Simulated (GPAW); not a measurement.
# Energy mapping worked by hand: MnI

Aim: get Heisenberg couplings of MnI from the energies of collinear orders, with pencil and paper, and test them on an order left out of the fit.

Method: PBE; plane waves with GPAW's PAW setups, scalar-relativistic, in GPAW 26.7.0.

## Step 1: Set-up

It takes space group F-43m (No. 216, cubic). The conventional cell has a = 6.169 Å, b = 6.169 Å, c = 6.169 Å, α = 90.00°, β = 90.00°, γ = 90.00°. Mn has 4 I at 2.67 Å nearest. Nearest to I lie 4 Mn at 2.67 Å. invented: CuI (F-43m) with Mn for Cu. Farther neighbours and most contacts between anions are not listed.

The cell is a made-up one and need not be a known phase.

## Step 2: The parallel order

All energies count from this run.

File order1.py:

```python
import json
import numpy as np
from ase import Atoms
from ase.parallel import paropen, parprint
from gpaw import GPAW

atoms = Atoms(['Mn', 'I'],
    cell=[[0.0, 3.084664, 3.084664],
         [3.084664, 0.0, 3.084664],
         [3.084664, 3.084664, 0.0]],
    scaled_positions=[[0.25, 0.25, 0.25],
         [0.0, 0.0, 0.0]],
    pbc=True,
    magmoms=[4.5, 0.0])
atoms.calc = GPAW(mode={'name': 'pw', 'ecut': 550},
    xc='PBE',
    kpts={'size': (6, 6, 6), 'gamma': True},
    occupations={'name': 'fermi-dirac', 'width': 0.02},
    convergence={'density': 1e-05, 'energy': 1e-05},
    maxiter=200,
    symmetry={'tolerance': 1e-4},
    txt='order1.txt')
e = atoms.get_potential_energy(force_consistent=True)
res = {'free_energy': e, 'energy_sigma0': atoms.get_potential_energy(), 'fermi_energy': atoms.calc.get_fermi_level()}
res['moments'] = atoms.get_magnetic_moments().tolist()
res['total'] = atoms.get_magnetic_moment()
parprint('site moments (muB):', np.round(res['moments'], 3))
parprint(f"total moment: {res['total']:.3f} muB")
parprint(f'free energy: {e:.6f} eV')
atoms.calc.write('order1.gpw')
n = atoms.calc.get_pseudo_density()
up, down = (atoms.calc.get_pseudo_density(spin=i) for i in (0, 1))
np.savez('grids.npz', density=n, spin=up - down)
with paropen('results.json', 'w') as f:
    json.dump(res, f)
```

On the command line:

```bash
OMP_NUM_THREADS=1 python3 order1.py > order1.log
```

Numbers of over 12 decimals in the logs are rounded to 6 here.

The program printed:

```text
site moments (muB): [3.633 0.024]
total moment: 4.009 muB
free energy: -10.268557 eV

--- order1.txt ---
Input parameters:
  mode=PW(ecut=550),
  convergence={'density': 1e-05, 'energy': 1e-05},
  kpts=MonkhorstPack(size=(6, 6, 6), gamma=True),
  maxiter=200,
  occupations=Occupations(name='fermi-dirac', width=0.02),
  symmetry=Symmetry(tolerance=0.0001),
  xc=XC(name='PBE')

Diagonalizing LCAO Hamiltonian
[...]
|          5 |         0.600 |     1.000 |         1.270 |     1.000 |
|          6 |         0.600 |     1.000 |         1.270 |     1.000 |
[...]
|         13 |         5.614 |     1.000 |         8.040 |     0.000 |
|         14 |         9.370 |     0.000 |        10.089 |     0.000 |
|         15 |         9.370 |     0.000 |        10.089 |     0.000 |
|         16 |         9.370 |     0.000 |        10.089 |     0.000 |

No gap
No difference between direct/indirect transitions


[key lines of the parts left out:]
Free energy:     -10.268557
Converged in 12 steps
dipole moment: (-32.832494, -32.832494, -32.832494)  # |e|*Ang
Fermi level: 6.108
```

Wall time 13 s (1 MPI rank of Intel Xeon 6975P-C (Granite Rapids), shared host); peak memory 0.18 GiB.

Spin moment in the augmentation sphere by atom:

```
atom  spin moment in the augmentation sphere (μB)
 Mn1                                         3.63
  I2                                         0.02
```

Read from the output:

```
magnetization : 4.009 μB
final state   : ferromagnetic
```

After 12 cycles the largest moment stands at 3.63 μB.

## Step 3: The orders used for the fit

The other orders were run with the same settings, on meshes that hold the same points. Free energies (smearing 0.02 eV, its entropy term included) are divided by the number of Mn atoms; q is in fractions of the reciprocal vectors of the first run's cell.

```
            order  atoms   mesh  free energy (eV)  eV per Mn  largest moment (μB)
              F +      2  6×6×6          -10.2686   -10.2686                 3.63
AF q=(0,0,1/2) +-      4  6×6×3          -20.4199   -10.2100                 3.52
```

## Step 4: Counting neighbours

With E = −Σ J e_i·e_j over ordered pairs of unit vectors, turning a neighbour from parallel to opposed costs 2J a Mn atom. So an order lies 2 Σ n J over the parallel one, n being the opposed neighbours in each shell.

```
shell  distance (Å)  neighbours  opposed in AF q=(0,0,1/2) +-  opposed in AF q=(0,1/2,1/2) +-
   J1          4.36          12                             6                               8
   J2          6.17           6                             6                               0
```

Only J1 is kept.

## Step 5: Solving

```
2 × 6 × J1 = +58.60 meV    (AF q=(0,0,1/2) +-)
J1 = +4.88 meV
```

## Step 6: The test

The couplings now give the orders that were left out:

```
2 × 8 × (+4.88) = +78.08 meV    (AF q=(0,1/2,1/2) +-)
```

The runs themselves:

```
              order  atoms   mesh  free energy (eV)  eV per Mn  largest moment (μB)  over the parallel order (meV)  foretold (meV)
AF q=(0,1/2,1/2) +-      4  6×3×6          -20.3145   -10.1572                 3.46                        +111.32          +78.08
```

## Step 7: One more shell

The miss asks for the next shell, which takes one more order into the fit and leaves none for a test.

```
2 × 6 × J1 + 2 × 6 × J2 = +58.60 meV    (AF q=(0,0,1/2) +-)
2 × 8 × J1 = +111.32 meV    (AF q=(0,1/2,1/2) +-)
J1 = +6.96 meV
J2 = -2.07 meV
```

## Step 8: What came out

```yaml
j1_mn_mn_at_4p36_a: 4.88 meV
largest_miss_on_the_orders_left_out: 33 meV
j1_with_2_shells: 6.96 meV
j2_with_2_shells: -2.07 meV
```

In words: The model misses the order left out by 33 meV, 30 % of the span of the orders, so it holds only roughly. With the next shell added the couplings are J1 = +6.96 and J2 = -2.07 meV, untested. The first dropped shell that the test feels is J2 at 6.17 Å. The site moments spread by 4.8 % over the orders. In a metal couplings reach far, and the mesh was not tested. The couplings are effective ones: further shells with opposed neighbours are folded into them or show in the miss. No mean-field temperature is given: it needs a model that holds, an unfrustrated order and couplings in all three dimensions.

[Logs and program files are shortened in this print: banners, set-up blocks, solver, clock and traceback lines can be left out without a mark of their own.]

[Logs are printed without paths, hosts, clocks, repeated set-up lines and the standing remarks that a program may print on its own settings, such as how far it seeks lower states.]

[Hosts, paths, dates, database ids (printed as entryN), source tags and the programs' standing remarks are cut or masked in the printed files.]

[Where a cell is said to come from a database of computed structures, the database is the Materials Project.]
